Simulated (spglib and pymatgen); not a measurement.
Space group P2₁/c (No. 14); a = 8.030 Å, b = 7.085 Å, c = 12.334 Å, α = γ = 90.00°, β = 121.18°

```tsv
atom	site	symmetry	x	y	z
Cs	4e	1	0.3375	0.9978	0.1134
Ti	2d	-1	0.5000	0.0000	0.5000
Cu	2c	-1	0.0000	0.0000	0.5000
Cu	4e	1	0.0112	0.7288	0.2580
F	4e	1	0.0913	0.6744	0.1384
F	4e	1	0.0284	0.2831	0.1035
F	4e	1	0.0622	0.4721	0.3204
F	4e	1	0.3361	0.1496	0.3556
F	4e	1	0.6420	0.2794	0.0852
F	4e	1	0.3364	0.4556	0.0665
```

Primitive lattice vectors (Å):
```
 8.0296   0.0000   0.0000
 0.0000   7.0847   0.0000
-6.3862   0.0000  10.5521
```

Task: Give the reciprocal lattice vectors (with 2π) and the volume of the Brillouin zone.

Result: rows in 1/Å:
```
0.7825  0.0000  0.4736
0.0000  0.8869  0.0000
0.0000  0.0000  0.5954
```

Zone volume 0.4132 Å⁻³.

Task: How many irreducible k-points remain of a Γ-centred 5×5×3 mesh, with time reversal?

Result: 24 of 75.

Coordinates from mp-1195388 of the Materials Project (computed, not measured). (spglib and pymatgen; tolerance 0.01 Å.)
